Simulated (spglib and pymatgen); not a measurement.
## Sm3Dy in I4/mmm

Space group I4/mmm (No. 139); a = b = 5.1112 Å, c = 10.1796 Å, α = β = γ = 90.00°

| atom | site | symmetry | x | y | z |
|---|---|---|---|---|---|
| Sm | 4d | -4m2 | 0.0000 | 0.5000 | 0.2500 |
| Sm | 2b | 4/mmm | 0.0000 | 0.0000 | 0.5000 |
| Dy | 2a | 4/mmm | 0.0000 | 0.0000 | 0.0000 |

Do the factor-group analysis of the Γ-point phonons.

Point group 4/mmm, 4 atoms in the primitive cell, 12 modes. Γ = B1g + Eg + 3A2u + 3Eu. Acoustic: A2u + Eu. IR active: 2A2u + 2Eu. Raman active: B1g + Eg. Silent: none. (Labels as in phonopy's character tables, standard setting.)

Structure: Materials Project mp-978906, relaxed with DFT. Analysis: spglib and pymatgen, 0.01 Å.
